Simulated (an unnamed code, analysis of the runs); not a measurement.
## A single-molecule junction: para-terphenylene with dimethylphosphine ends, between Pt (111) faces with adatoms

Aim: how well does this molecule conduct, and through which levels?

Calculated with the unnamed code; DFT PBE, plane waves, PAW; relaxation of a junction, electrodes held but for their tips, in the first sound run; inputs show where later runs differ.

Most raw output is cut from this account.

## 1. Set-up

The cell holds 95 atoms: 47 Pt, 2 P, 22 C and 24 H. Its edges and angles: a = 8.422 Å, b = 8.422 Å, c = 31.098 Å, α = 90.0°, β = 90.0°, γ = 60.0°. Electrodes: Pt (111) 3x3 face with an adatom; the apex atoms were set 17.667 Å apart; the free molecule is CP(C)c1ccc(-c2ccc(-c3ccc(P(C)C)cc3)cc2)cc1. Regions: lower lead, 28 atoms (28 Pt); bridge, 48 atoms (2 P, 22 C and 24 H); upper lead, 19 atoms (19 Pt). The structure is stacked along c, and the current runs across the ab planes.

## 2. Relaxation of the scattering region

The bridge and the electrodes' tips relax, while 45 atoms stay at the lead's spacing, so that the ends still repeat as a lead.

Contents of input.yaml:

```yaml
crystal:
  lattice:
    - [8.4216417639, 0.0, 0.0]
    - [4.210820882, 7.2933557091, 0.0]
    - [0.0, 0.0, 31.0983098416]
  atoms:
    - { symbol: Pt, position: [0.833333333, 0.833333333, 0.0] }
    - { symbol: Pt, position: [0.833333333, 0.166666667, 0.0] }
    - { symbol: Pt, position: [0.833333333, 0.5, 0.0] }
    - { symbol: Pt, position: [0.166666667, 0.833333333, 0.0] }
    - { symbol: Pt, position: [0.166666667, 0.166666667, 0.0] }
    - { symbol: Pt, position: [0.166666667, 0.5, 0.0] }
    - { symbol: Pt, position: [0.5, 0.833333333, 0.0] }
    - { symbol: Pt, position: [0.5, 0.166666667, 0.0] }
    - { symbol: Pt, position: [0.5, 0.5, 0.0] }
    - { symbol: Pt, position: [0.944444444, 0.944444444, 0.073704345] }
    - { symbol: Pt, position: [0.944444444, 0.277777778, 0.073704345] }
    - { symbol: Pt, position: [0.944444444, 0.611111111, 0.073704345] }
    - { symbol: Pt, position: [0.277777778, 0.944444444, 0.073704345] }
    - { symbol: Pt, position: [0.277777778, 0.277777778, 0.073704345] }
    - { symbol: Pt, position: [0.277777778, 0.611111111, 0.073704345] }
    - { symbol: Pt, position: [0.611111111, 0.944444444, 0.073704345] }
    - { symbol: Pt, position: [0.611111111, 0.277777778, 0.073704345] }
    - { symbol: Pt, position: [0.611111111, 0.611111111, 0.073704345] }
    - { symbol: Pt, position: [0.055555556, 0.055555556, 0.147408691] }
    - { symbol: Pt, position: [0.055555556, 0.388888889, 0.147408691] }
    - { symbol: Pt, position: [0.055555556, 0.722222222, 0.147408691] }
    - { symbol: Pt, position: [0.388888889, 0.055555556, 0.147408691] }
    - { symbol: Pt, position: [0.388888889, 0.388888889, 0.147408691] }
    - { symbol: Pt, position: [0.388888889, 0.722222222, 0.147408691] }
    - { symbol: Pt, position: [0.722222222, 0.055555556, 0.147408691] }
    - { symbol: Pt, position: [0.722222222, 0.388888889, 0.147408691] }
    - { symbol: Pt, position: [0.722222222, 0.722222222, 0.147408691] }
    - { symbol: Pt, position: [0.5, 0.5, 0.215953732] }
    - { symbol: P, position: [0.262016016, 0.525000518, 0.264355512] }
    - { symbol: C, position: [0.193179676, 0.350290313, 0.260027262] }
[... 59 atom lines left out ...]
    - { symbol: Pt, position: [0.722222222, 0.388888889, 0.926295655] }
    - { symbol: Pt, position: [0.722222222, 0.722222222, 0.926295655] }
    - { symbol: Pt, position: [0.722222222, 0.055555556, 0.926295655] }
    - { symbol: Pt, position: [0.055555556, 0.388888889, 0.926295655] }
    - { symbol: Pt, position: [0.055555556, 0.722222222, 0.926295655] }
    - { symbol: Pt, position: [0.055555556, 0.055555556, 0.926295655] }
kpoints:
  mp_grid: { grid: [2, 2, 1] }
scf:
  occupations: { method: fermi_dirac, width: 0.1 }
hamiltonian:
  xc: pbe
relax:
  constraints:
    - { sites: [0, 1, 2, 3, 4, 5, 6, 7, 8, 9, 10, 11, 12, 13, 14, 15, 16, 17, 18, 19, 20, 21, 22, 23, 24, 25, 26, 77, 78, 79, 80, 81, 82, 83, 84, 85, 86, 87, 88, 89, 90, 91, 92, 93, 94] }
  f_tol: 0.05
  max_steps: 35
```

Started as:

```
$ dft run input.yaml --threads 16 --pin off --max-ram 61440MiB --backend cuda --events-out ev --progress --plain --runs-dir out --max-vram 78GiB
```

Wall time 28 s (1 × NVIDIA GB200 with 16 threads of Arm Neoverse V2, shared host); peak memory 1.7 GiB.

The steps of the relaxation:

| step | energy less that of the first step (eV) | largest force component (eV/Å) |
| --- | --- | --- |
| 1 | 0.0000 | 1.6780 |
| 2 | -0.4720 | 0.8482 |
| 3 | -0.6675 | 0.2643 |
| 4 | -0.7042 | 0.2425 |
| 5 | -0.7552 | 0.1507 |
| 6 | -0.7786 | 0.0609 |
| 7 | -0.7873 | 0.0583 |
| 8 | -0.7932 | 0.0359 |
| 9 | -0.7987 | 0.0634 |
| 10 | -0.8049 | 0.0892 |
| 11 | -0.8116 | 0.1559 |
| 12 | -0.8164 | 0.1383 |
| 13 | -0.8223 | 0.1221 |
| 14 | -0.8251 | 0.0519 |
| 15 | -0.8276 | 0.0340 |
| 16 | -0.8289 | 0.0574 |
| 17 | -0.8295 | 0.0185 |

The atoms that moved most (Å):

| atom | dx | dy | dz | length |
| --- | --- | --- | --- | --- |
| H75 | -1.121 | -1.060 | -0.039 | 1.544 |
| H56 | 1.121 | 1.060 | 0.039 | 1.544 |
| H74 | -1.283 | -0.527 | 0.152 | 1.395 |
| H57 | 1.283 | 0.527 | -0.151 | 1.395 |
| H76 | -0.956 | -0.890 | 0.001 | 1.306 |
| H58 | 0.956 | 0.889 | 0.000 | 1.306 |
| C52 | -0.999 | -0.790 | 0.024 | 1.274 |
| C31 | 0.999 | 0.790 | -0.024 | 1.274 |

This step gave:

```
energy at zero smearing : -595989.3251 eV
```

The largest force component on a free atom ends at 0.019 eV/Å, under the limit of 0.05. The apex atoms end 17.75 Å apart, and their nearest bridge atoms lie at 2.22 Å (Pt–P) and 2.22 Å (Pt–P).

## 3. Transmission between the leads

This step: DFT PBE, plane waves, PAW; transmission of a junction between electrodes (unnamed code).

The cell is now read as a scatterer between two semi-infinite leads, named by two sites one period apart. The scattering states in its self-consistent potential are matched to the leads' states at each energy. A mesh across the current samples the surface zone of the faces.

Edit input.yaml of step 2 so:

```diff
@@ -33,5 +33,5 @@
     - { symbol: Pt, position: [0.722222222, 0.722222222, 0.147408691] }
-    - { symbol: Pt, position: [0.5, 0.5, 0.215953732] }
-    - { symbol: P, position: [0.262016016, 0.525000518, 0.264355512] }
-    - { symbol: C, position: [0.193179676, 0.350290313, 0.260027262] }
+    - { symbol: Pt, position: [0.4967604348, 0.4993433651, 0.2145602573] }
+    - { symbol: P, position: [0.2761635278, 0.5983857455, 0.2636497958] }
+    - { symbol: C, position: [0.1434055148, 0.4801056312, 0.2635295669] }
 [... 59 atom lines left out ...]
@@ -44,3 +44,3 @@
 kpoints:
-  mp_grid: { grid: [2, 2, 1] }
+  mp_grid: { grid: [4, 4, 1] }
 scf:
@@ -49,6 +49,8 @@
   xc: pbe
-relax:
-  constraints:
-    - { sites: [0, 1, 2, 3, 4, 5, 6, 7, 8, 9, 10, 11, 12, 13, 14, 15, 16, 17, 18, 19, 20, 21, 22, 23, 24, 25, 26, 77, 78, 79, 80, 81, 82, 83, 84, 85, 86, 87, 88, 89, 90, 91, 92, 93, 94] }
-  f_tol: 0.05
-  max_steps: 35
+output:
+  transmission: { leads: [[86, 8]], e_range: [-2.0, 2.0], de: 0.05, kmesh: [4, 4] }
+  dos: { projected: true, e_range: [-5, 4] }
+  write_potential: true
+  write_density: true
+  volumetric_format: npy
+  elf: true
```

Atom lines that are left out differ too.

Run time: 2.6 min. Hardware: 1 × NVIDIA GB200 with 16 threads; peak memory 22 GiB.

This step gave:

- energy at zero smearing: -595987.8197 eV
- transmission at the energy nearest the Fermi level, one spin: 0.003584
- step of the lead's Hamiltonian: 135.1 meV
- channels of the bulk lead, one spin, mean over the mesh: 13

Table of transmission, one spin by energy, zero at the Fermi level:

energy (eV), log10 transmission, one spin and a bar from the least value:
```
    -2.00       -0.1 ##############################
    -1.95        0.0 ##############################
    -1.85       -0.2 #############################
    -1.70       -0.6 ########################
    -1.60       -0.6 ########################
    -1.55       -0.5 #########################
    -1.45       -1.1 ###################
    -1.30       -1.7 ############
    -1.15       -2.0 #########
    -1.05       -2.0 ##########
    -0.90       -2.5 ####
    -0.75       -2.7 ##
    -0.60       -2.8 ##
    -0.50       -2.9 
    -0.35       -2.9 #
    -0.20       -2.8 #
    -0.05       -2.7 ###
     0.00       -2.4 #####
     0.05       -2.4 #####
     0.20       -2.2 ########
     0.35       -2.2 #######
     0.50       -2.0 ##########
     0.60       -2.2 ########
     0.75       -2.2 #######
     0.90       -2.1 #########
     1.05       -1.8 ############
     1.15       -1.5 ###############
     1.30       -0.8 ######################
     1.45       -0.1 #############################
     1.60       -0.3 ###########################
     1.70       -0.9 #####################
     1.85       -1.1 ###################
     2.00       -1.0 ####################
```

Table of open channels of the lead, one spin by energy, zero at the Fermi level:

| energy (eV) | open channels of the lead, one spin |
| --- | --- |
| -2.000 | 18.2 |
| -1.800 | 17.4 |
| -1.600 | 15.4 |
| -1.400 | 13.5 |
| -1.200 | 14.9 |
| -1.000 | 16.1 |
| -0.800 | 13.4 |
| -0.600 | 13.9 |
| -0.400 | 15.8 |
| -0.200 | 18.5 |
| 0.000 | 13 |
| 0.200 | 9.81 |
| 0.400 | 9.19 |
| 0.600 | 6.19 |
| 0.800 | 5.81 |
| 1.000 | 6.56 |
| 1.200 | 6.56 |
| 1.400 | 6.56 |
| 1.600 | 6.94 |
| 1.800 | 7.31 |
| 2.000 | 7.5 |

The planar mean of the electrostatic potential energy, less the Fermi level oscillates, so the rows of the table below give means over windows of 1 Å about each position, cut where the curve ends. Its maxima inside the range that stand out by 2 % of the span (Å: eV): 1.2: -0.0666, 3.3: -0.418, 6.0: 2.72, 9.4: 2.69, 11.2: 2.59, 13.4: 3.02, 15.5: 2.76, 17.7: 3.02, 19.9: 2.59, 21.9: 2.56, 25.2: 2.72, 27.6: 0.106, 29.9: -0.0666. Its minima: 2.2: -22.8, 4.6: -23.4, 8.2: -1.68, 10.4: 0.450, 12.2: 0.476, 14.7: 0.493, 16.6: 0.489, 19.0: 0.487, 20.6: 0.469, 23.0: -1.53, 26.6: -22.7, 28.8: -23.6.

Table of planar mean of the electrostatic potential energy, less the Fermi level by z; means over each step:

| z (Å) | planar mean of the electrostatic potential energy, less the Fermi level (eV) |
| --- | --- |
| 0 | -19.4 |
| 1 | -4.48 |
| 2 | -17.0 |
| 3 | -8.59 |
| 4 | -11.1 |
| 5 | -14.3 |
| 6 | 1.87 |
| 7 | 1.43 |
| 8 | -0.342 |
| 9 | 1.64 |
| 10 | 1.21 |
| 11 | 1.69 |
| 12 | 0.976 |
| 13 | 2.07 |
| 14 | 1.70 |
| 15 | 1.27 |
| 16 | 1.45 |
| 17 | 1.48 |
| 18 | 2.25 |
| 19 | 0.895 |
| 20 | 1.82 |
| 21 | 1.05 |
| 22 | 1.87 |
| 23 | -0.475 |
| 24 | 1.38 |
| 25 | 2.10 |
| 26 | -12.2 |
| 27 | -13.1 |
| 28 | -6.77 |
| 29 | -18.5 |
| 30 | -3.61 |

The transmission at the computed energy nearest the Fermi level is 0.00358. The value hangs on where a semilocal functional puts the molecule's levels, which is known only roughly. The lead's Hamiltonian steps by 135.1 meV, which the program calls too much for a lead.

## 4. Conductance and thermopower from T(E)

This step: Landauer integrals over the computed T(E), interpolated linearly between its energies (analysis of the runs above).

Conductance and thermopower are moments of T(E) over the thermal window; sliding the window along E stands for a gate that leaves T(E) rigid.

Numbers from this step:

- conductance at 300 K, interpolated from T(E): 0.003210 G₀
- thermopower at 300 K: -27.89 μV/K
- Lorenz number over L0: 0.9276

T(E) held rigid; rough near sharp steps of T(E). Conductance at 300 K against shift of the leads' level:

shift of the leads' level (eV), conductance at 300 K (G₀) and a bar:
```
    -1.65      0.262 ###########
    -1.60      0.260 ###########
    -1.50      0.194 ########
    -1.45      0.109 #####
    -1.35      0.029 #
    -1.30      0.020 #
    -1.25      0.016 #
    -1.15      0.010 
    -1.10      0.009 
    -1.00      0.006 
    -0.95      0.004 
    -0.90      0.003 
    -0.80      0.002 
    -0.05      0.003 
     0.05      0.004 
     0.10      0.004 
     0.15      0.005 
     0.25      0.006 
     0.30      0.006 
     0.40      0.008 
     0.45      0.009 
     0.55      0.008 
     0.60      0.007 
     0.65      0.006 
     0.75      0.006 
     0.80      0.007 
     0.90      0.008 
     0.95      0.010 
     1.00      0.013 
     1.10      0.023 #
     1.15      0.036 #
     1.25      0.108 #####
     1.30      0.211 #########
     1.35      0.397 #################
     1.45      0.695 ##############################
     1.50      0.629 ###########################
     1.60      0.403 #################
     1.65      0.260 ###########
```

T(E) held rigid; rough near sharp steps of T(E). The thermopower at 300 K by shift of the leads' level:

| shift of the leads' level (eV) | thermopower at 300 K (μV/K) |
| --- | --- |
| -1.65 | 11.6 |
| -1.55 | 18.2 |
| -1.40 | 110 |
| -1.30 | 48.5 |
| -1.15 | 19.6 |
| -1.05 | 27.0 |
| -0.90 | 30.5 |
| -0.80 | 32.1 |
| 0.05 | -19.8 |
| 0.15 | -20.7 |
| 0.30 | -8.54 |
| 0.40 | -21.4 |
| 0.55 | 16.4 |
| 0.65 | 10.00 |
| 0.80 | -11.0 |
| 0.90 | -24.1 |
| 1.05 | -48.5 |
| 1.15 | -74.1 |
| 1.30 | -98.6 |
| 1.40 | -36.9 |
| 1.55 | 30.9 |
| 1.65 | 71.8 |

The two levels move by half the bias each and T(E) is held rigid. The current from the zero-bias T(E) by bias:

| bias (V) | current from the zero-bias T(E) (μA) |
| --- | --- |
| 0.000 | 0 |
| 0.100 | 0.0246 |
| 0.200 | 0.0486 |
| 0.300 | 0.0735 |
| 0.400 | 0.100 |
| 0.500 | 0.128 |
| 0.600 | 0.155 |
| 0.700 | 0.184 |
| 0.800 | 0.216 |
| 0.900 | 0.252 |
| 1.000 | 0.291 |
| 1.100 | 0.329 |
| 1.200 | 0.365 |
| 1.300 | 0.398 |
| 1.400 | 0.429 |
| 1.500 | 0.460 |
| 1.600 | 0.493 |
| 1.700 | 0.53 |
| 1.800 | 0.572 |
| 1.900 | 0.622 |
| 2.000 | 0.685 |

By hand, Mott's formula: S = −(π²k²T/3e) d ln T/dE, and π²k²T/3e = 7.33 μV/K × eV at 300 K. The computed T is 0.00217 at -0.050 eV and 0.00361 at +0.050 eV, so d ln T/dE ≈ 5.09 per eV and S ≈ -37.3 μV/K, against -27.9 from the integrals. The two differ since ln T is not straight over the thermal window.

The thermopower is -27.9 μV/K. The Lorenz ratio is 0.93, where the Wiedemann-Franz law gives 1. These values rest on a semilocal level alignment and on the mesh across the current. Moving the level by up to 0.1 eV either way gives -36 to -20 μV/K.

## 5. The free molecule

This step: DFT PBE, plane waves, PAW; relaxed free molecule in a box (unnamed code).

System of this step: free molecule CP(C)c1ccc(-c2ccc(-c3ccc(P(C)C)cc3)cc2)cc1. The cell holds 48 atoms: 2 P, 22 C and 24 H. Its edges and angles: a = 27.390 Å, b = 13.440 Å, c = 13.470 Å, α = 90.0°, β = 90.0°, γ = 90.0°. Vacuum lies along a, b and c.

The free, neutral molecule, closed with hydrogen where the bridge has an open valence and else unchanged, gives a gap to hold against the spacing of the resonances in T(E).

Contents of input.yaml:

```yaml
crystal:
  lattice:
    - [27.39, 0.0, 0.0]
    - [0.0, 13.44, 0.0]
    - [0.0, 0.0, 13.47]
  atoms:
    - { symbol: P, position: [0.2254148536, 0.5147310038, 0.5648604439] }
    - { symbol: C, position: [0.2040369338, 0.5790197413, 0.4526984004] }
    - { symbol: C, position: [0.2065535724, 0.3875721114, 0.5328255921] }
    - { symbol: C, position: [0.291427047, 0.5107711363, 0.5477394816] }
    - { symbol: C, position: [0.318796088, 0.4285636867, 0.5791979121] }
    - { symbol: C, position: [0.3696127946, 0.4258095036, 0.567355287] }
    - { symbol: C, position: [0.3949115589, 0.5056340235, 0.5245687949] }
    - { symbol: C, position: [0.3676191933, 0.5886216182, 0.4948113932] }
[... 36 atom lines left out ...]
    - { symbol: H, position: [0.8355769175, 0.4272185531, 0.5530946468] }
    - { symbol: H, position: [0.7826646464, 0.665351599, 0.4091728702] }
    - { symbol: H, position: [0.7774390115, 0.6371010037, 0.5375065565] }
    - { symbol: H, position: [0.833087839, 0.6162425392, 0.4740674774] }
kpoints:
  mp_grid: { grid: [1, 1, 1] }
scf:
  occupations: { method: fixed }
hamiltonian:
  xc: pbe
relax:
  f_tol: 0.03
  max_steps: 40
output:
  eigenvalues: true
  write_potential: true
  write_density: true
  volumetric_format: npy
```

Wall time 15 s (1 × NVIDIA GB200 with 16 threads); peak memory 1.8 GiB.

Step by step:

| step | energy less that of the first step (eV) | largest force component (eV/Å) |
| --- | --- | --- |
| 1 | 0.0000 | 0.6489 |
| 2 | -0.0784 | 0.2568 |
| 3 | -0.1119 | 0.0890 |
| 4 | -0.1335 | 0.1092 |
| 5 | -0.1426 | 0.0984 |
| 6 | -0.1534 | 0.0175 |
| 7 | -0.1534 | 0.0181 |
| 8 | -0.1553 | 0.0283 |
| 9 | -0.1560 | 0.0260 |
| 10 | -0.1574 | 0.0415 |
| 11 | -0.1589 | 0.0907 |
| 12 | -0.1610 | 0.0875 |
| 13 | -0.1642 | 0.0547 |
| 14 | -0.1666 | 0.0603 |
| 15 | -0.1676 | 0.0985 |
| 16 | -0.1690 | 0.0591 |
| 17 | -0.1703 | 0.0235 |
| 18 | -0.1703 | 0.0237 |

Forces are held to the 2 operations that the run works with; a distortion that breaks them can't arise in this run.

The atoms that moved most (Å):

| atom | dx | dy | dz | length |
| --- | --- | --- | --- | --- |
| H41 | 0.097 | 0.356 | 0.526 | 0.642 |
| H34 | -0.097 | -0.356 | -0.526 | 0.642 |
| H42 | 0.076 | 0.304 | 0.474 | 0.568 |
| H33 | -0.076 | -0.304 | -0.474 | 0.568 |
| H29 | 0.177 | -0.145 | -0.426 | 0.483 |
| H46 | -0.177 | 0.144 | 0.426 | 0.483 |
| H39 | -0.061 | -0.220 | -0.404 | 0.464 |
| H32 | 0.061 | 0.220 | 0.404 | 0.464 |

Numbers from this step:

```yaml
homo_lumo_gap: 2.829 eV
```

The free molecule's gap is 2.83 eV. In the junction the levels shift and broaden, so this is a guide to their spacing and no more.

## 6. Outcome

```yaml
homo_lumo_gap_of_the_free_neutral_molecule: 2.83 eV
conductance_pbe: 0.00321 G₀
thermopower_pbe: -27.9 μV/K
```

In words: The junction conducts 0.00321 G₀ at 300 K; the nearest peak of T(E) above 0.3 on either side, where the window holds one (others may lie past its ends), lies 1.45 eV above the Fermi level. The thermopower is negative: weighted over the thermal window, the transmission is larger above the Fermi level than below it, as where empty levels of the molecule and its contacts carry the current. Semilocal functionals put a molecule's frontier levels too near the Fermi level, so conductances off resonance usually come out too high. The energy step of 0.05 eV was too wide for the program's own thermal average, so the values at 300 K come from a linear interpolation of T(E) and are rough where T(E) is steep. The mesh of 4 × 4 points across the current is coarse: where the lead's channel count steps, T(E) can show bumps that belong to the mesh. Transport is coherent and elastic here: the atoms are frozen, so scattering by vibrations plays no part. Neighbouring rings are twisted by up to 37°; a twist weakens the π coupling, and this is one conformer of several. The free region is short: held atoms still bear up to 0.5 eV/Å after a relaxation. Spin-orbit coupling is left out, which matters for the bands of heavy atoms. In 1 run the program finds the step of the lead's Hamiltonian too large, so longer leads may change the transmission. A junction with open d shells ran without spin, and none was tried there; atoms at the junction may want a moment.

[Logs are printed without paths, hosts, clocks, repeated set-up lines and the standing remarks that a program may print on its own settings, such as how far it seeks lower states.]

[Hosts, paths, dates, database ids (printed as entryN), source tags and the programs' standing remarks are cut or masked in the printed files.]
